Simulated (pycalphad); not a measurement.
All values are pycalphad results on the COST 507 light-alloy database (1999) (1 atm), not direct measurements. These are 1990s assessments: newer ones move some temperatures and phases. Diffusion is slow at the low end, where real alloys seldom reach equilibrium.

## Al-0.9Ta (at.%): equilibrium cooling sequence

```tsv
T (°C)	phases above	phases below
1156.4	LIQUID	AL3M_D022 + LIQUID
660.8	AL3M_D022 + LIQUID	AL3M_D022 + FCC_A1
```

Changes were sought between steps of 75 K, so a narrower field can be missed.

Database names, with the compositions (at.%) that they take in these runs: AL3M_D022: Al 75 Ta 25. FCC_A1 is fcc.
